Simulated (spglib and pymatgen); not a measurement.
**LuNiC₂ in Amm2**

Space group Amm2 (No. 38); a = 3.4477 Å, b = 4.4567 Å, c = 5.9140 Å, α = β = γ = 90.00°

| atom | site | symmetry | x | y | z |
|---|---|---|---|---|---|
| Lu | 2a | mm2 | 0.0000 | 0.0000 | 0.9982 |
| Ni | 2b | mm2 | 0.5000 | 0.5000 | 0.8889 |
| C | 4e | m.. | 0.5000 | 0.3459 | 0.1989 |

Problem. List all atoms of the conventional cell.

Solution. 8 atoms, in fractional coordinates:

```json
[
 {"atom": "Lu", "x": "0.0000", "y": "0.0000", "z": "0.9982"},
 {"atom": "Lu", "x": "0.0000", "y": "0.5000", "z": "0.4982"},
 {"atom": "Ni", "x": "0.5000", "y": "0.0000", "z": "0.3889"},
 {"atom": "Ni", "x": "0.5000", "y": "0.5000", "z": "0.8889"},
 {"atom": "C", "x": "0.5000", "y": "0.1541", "z": "0.6989"},
 {"atom": "C", "x": "0.5000", "y": "0.3459", "z": "0.1989"},
 {"atom": "C", "x": "0.5000", "y": "0.6541", "z": "0.1989"},
 {"atom": "C", "x": "0.5000", "y": "0.8459", "z": "0.6989"}
]
```

Structure: Materials Project mp-1001603, relaxed with DFT. (spglib and pymatgen; tolerance 0.01 Å.)
